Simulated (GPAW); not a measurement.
GPAW run on a (110) slab of Na (cut from a parent of space group no. 229; 2 atoms in the cell): self-consistent single point.

Level of theory: PBE, GPAW PAW datasets PBE (gpaw-data 1.0.1) (plane waves; GPAW).

```xyz
2
Lattice="3.7077 0.0000 0.0000 -4.9436 3.4957 0.0000 0.0000 0.0000 17.0273" Properties=species:S:1:pos:R:3 pbc="T T T"
Na     1.2359     1.7478     7.0000
Na     0.0000     0.0000    10.0273
```

Reference input (self-consistent single point, DFT PBE, plane waves, GPAW PAW datasets PBE (gpaw-data 1.0.1)): mode = pw; ecut = 850 eV; xc = PBE; kpts = 7 7 1; mesh shift (steps) = 0 0 0; occupations.name = fermi-dirac; occupations.width = 0.1 eV; nbands = -10; convergence.forces = 0.001 eV/Å; symmetry.symmorphic = false; symmetry.tolerance = 0.0005; maxiter = 150. This run's input differs from it in these lines:

```diff
@@ -12,3 +12,3 @@
 
-calc = GPAW(mode=PW(850),
+calc = GPAW(mode=PW(1700),
             xc='PBE',
```

Output, abridged:

```
Input parameters:
  convergence: {forces: 0.001}
  kpts: [7 7 1]
  maxiter: 150
  mode: {ecut: 1700.0,
         name: pw}
  nbands: -10
  occupations: {fixmagmom: False,
                name: fermi-dirac,
                width: 0.1}
  symmetry: {symmorphic: False,
             tolerance: 0.0005}
  xc: PBE

species:
  Na:
    name: Sodium
    Z: 11.0
    valence: 7
    core: 4
   [... lines left out ...]
 Maximum integral of absolute [dens]ity change: 0.0001 electrons / valence electron
 Maximum integral of absolute [eigenst]ate change: 4e-08 eV^2 / valence electron
 Maximum change in the atomic [forces] across last 2 cycles: 0.001 eV/Ang OR
Maximum error relative to the maximum force is below inf
 Maximum number of scf [iter]ations: 150

Symmetries present (total): 8
Symmetries with fractional translations: 4
49 k-points: 7 x 7 x 1 Monkhorst-Pack grid
16 k-points in the irreducible part of the Brillouin zone
       k-points in crystal coordinates                weights
   0:     0.00000000    0.00000000    0.00000000          1/49
   1:     0.14285714   -0.28571429    0.00000000          2/49
   2:     0.14285714   -0.14285714    0.00000000          4/49
   [... 7 lines left out ...]
          ...
  15:     0.42857143    0.42857143    0.00000000          4/49

Wave functions: Plane wave expansion
  Cutoff energy: 1700.000 eV
  Number of coefficients (min, max): 35078, 35265
  Pulay-stress correction: 0.000000 eV/Ang^3 (de/decut=0.000000)

Occupation numbers: Fermi-Dirac:
  width: 0.1000  # eV

Eigensolver

Densities:
  Coarse grid: 60*60*162 grid
  Fine grid: 120*120*324 grid
  Total Charge: 0.000000

Density mixing:
  Method: separate
  Backend: pulay
  Linear mixing parameter: 0.05
  old densities: 5
  Damping of long wavelength oscillations: 50

site-packages/gpaw/fd_operators.py:331: RuntimeWarning: divide by zero encountered in reciprocal
site-packages/gpaw/fd_operators.py:331: RuntimeWarning: invalid value encountered in dot
Hamiltonian:
  XC and Coulomb potentials evaluated on a 120*120*324 grid
  External potential:
    NoExternalPotential

XC parameters: PBE with 2 nearest neighbor stencil

Number of atoms: 2
Number of atomic orbitals: 14
Number of bands in calculation: 17
Number of valence electrons: 14
Bands to converge: occupied

Density initialized from atomic densities
Traceback (most recent call last):
   [... frames left out ...]
numpy.linalg.LinAlgError: The algorithm failed to compute an eigenvalue while working on the submatrix lying in rows and columns 13/15 through mod(13,15).
```

The program stopped with an error.  The full log also holds: “site-packages/gpaw/utilities/gpts.py:44: UserWarning: Initial realspace grid (36,60,162) inconsistent with symmetries.”. The full log also holds: “site-packages/gpaw/utilities/gpts.py:71: UserWarning: Using symmetrized grid: (60,60,162).”.

The starting cell has typed, rounded lattice constants, without a prior relaxation at this level. The slab is cut from that crystal, and its faces are unrelaxed. Its lattice was rescaled by up to half a per cent.
